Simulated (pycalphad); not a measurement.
# Freezing of V-Zr alloys with rising Zr

Computed with pycalphad from the COST 507 light-alloy database (1999), at 1 atm. The data set is of 1999 and partly superseded. Phase fractions are per mole of atoms.

Scheil-Gulliver runs (no diffusion in the solid, steps of 4 K) beside full equilibrium.

| alloy | liquidus (°C) | Scheil, half solid (°C) | Scheil, 80 % solid (°C) | Scheil, invariant end (°C) | liquid left at that end | equilibrium solidus (°C) |
|---|---|---|---|---|---|---|
| V-10.3Zr (at.%) | 1785 | 1703 | 1453 | 1237 | 0.12 | 1280 |
| V-15.45Zr (at.%) | 1730 | 1603 | 1244 | 1237 | 0.19 | 1280 |
| V-41.2Zr (at.%) | 1429 | at the invariant end | at the invariant end | 1237 | 0.61 | 1237 |
